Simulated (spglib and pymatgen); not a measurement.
**Yb(FeGe)₆: one structure**

Yb(FeGe)6: hexagonal, a = 5.0441 Å, b = 5.0441 Å, c = 8.0515 Å, α = 90.00°, β = 90.00°, γ = 120.00°.

### Question
Compute d for (2 1 -1) and (310) and their interplanar angle.

### Answer
d(2 1 -1) = 1.617 Å, d(310) = 1.212 Å, angle between normals 12.7°; both lie in the zone [1 -3 -1].

### Question
Give the spacings of the planes (-1 2 3) and (312) and the angle between them.

### Answer
d(-1 2 3) = 1.838 Å, d(312) = 1.160 Å, angle between normals 68.6°; both lie in the zone [1 11 -7].

### Question
Give the spacings of the planes (-2 1 2) and (313) and the angle between them.

### Answer
d(-2 1 2) = 2.137 Å, d(313) = 1.104 Å, angle between normals 109.8°; both lie in the zone [1 12 -5].

Structure: Materials Project mp-1104694, relaxed with DFT. By spglib and pymatgen, symprec 0.01 Å.
